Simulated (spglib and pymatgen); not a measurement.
Simulated powder pattern, Cu Kα, λ = 1.54184 Å (kinematic, ideal powder, no thermal factors, no anomalous dispersion; the 14 strongest lines at most, above 1 %, up to 2θ = 90°):

```csv
2θ (°),I/Imax (%)
10.86,86
19.54,49
21.82,21
27.00,43
28.22,100
31.64,48
32.72,44
33.11,25
36.96,22
38.77,58
39.68,26
43.51,33
49.98,33
51.49,31
```

Problem. Which structure gives this pattern?
A) CsDyZnSe3, Cmcm (No. 63), a = 4.2152 Å, b = 16.0896 Å, c = 10.9934 Å, α = β = γ = 90.00°
B) CsHoZnSe3, Cmcm (No. 63), a = 4.1337 Å, b = 16.0450 Å, c = 10.9257 Å, α = β = γ = 90.00°
C) CsTmZnSe3, Cmcm (No. 63), a = 4.1393 Å, b = 16.2743 Å, c = 10.9120 Å, α = β = γ = 90.00°
D) CsErZnSe3, Cmcm (No. 63), a = 4.1604 Å, b = 16.2907 Å, c = 10.9473 Å, α = β = γ = 90.00°

Solution. D, CsErZnSe3, Cmcm (No. 63), a = 4.1604 Å, b = 16.2907 Å, c = 10.9473 Å, α = β = γ = 90.00°

Other candidates: CsTmZnSe3, DFT-relaxed, Materials Project mp-505713; CsDyZnSe3, DFT-relaxed, Materials Project mp-1102146; CsHoZnSe3, DFT-relaxed, Materials Project mp-505712.

Structure: Materials Project mp-7155, relaxed with DFT. Analysis: spglib and pymatgen, 0.01 Å.
